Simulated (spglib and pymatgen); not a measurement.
## Li3Fe4SbO8: one structure

```cif
data_Fe8Li6O16Sb2
_chemical_formula_sum 'Li6 Fe8 Sb2 O16'
_space_group_name_H-M_alt 'C2/m'
_space_group_IT_number 12
_space_group_name_Hall '-C 2y'
_cell_length_a 10.40059
_cell_length_b 6.29797
_cell_length_c 6.28246
_cell_angle_alpha 90.000
_cell_angle_beta 125.908
_cell_angle_gamma 90.000
loop_
_atom_site_label
_atom_site_type_symbol
_atom_site_symmetry_multiplicity
_atom_site_Wyckoff_symbol
_atom_site_fract_x
_atom_site_fract_y
_atom_site_fract_z
_atom_site_occupancy
Li1 Li 4 e 0.25000 0.25000 0.00000 1
Li2 Li 2 c 0.50000 0.50000 0.50000 1
Fe1 Fe 2 a 0.00000 0.00000 0.00000 1
Fe2 Fe 4 f 0.25000 0.25000 0.50000 1
Fe3 Fe 2 d 0.00000 0.50000 0.50000 1
Sb1 Sb 2 b 0.00000 0.50000 0.00000 1
O1 O 4 i 0.23917 0.50000 0.24588 1
O2 O 8 j 0.49359 0.22891 0.22376 1
O3 O 4 i 0.24921 0.00000 0.27127 1
```

Treat the ions as point charges Li +1, Fe +2, Sb +5, O -2: what are the Madelung potentials and the lattice sum per formula unit?

Ewald energy -424.37 eV per Li3Fe4SbO8 (-40945 kJ/mol). Potentials: Li (4e) -15.63 V, Li (2c) -15.20 V, Fe (2a) -23.20 V, Fe (4f) -22.78 V, Fe (2d) -23.11 V, Sb (2b) -46.83 V, O (4i at 0.239, 0.500, 0.246) 24.39 V, O (8j) 25.16 V, O (4i at 0.249, 0.000, 0.271) 21.38 V (zero of potential: the cell average). This is the point-charge term alone, without repulsion, polarisation or covalency.

Coordinates from mp-756320 of the Materials Project (computed, not measured). By spglib and pymatgen, symprec 0.01 Å.
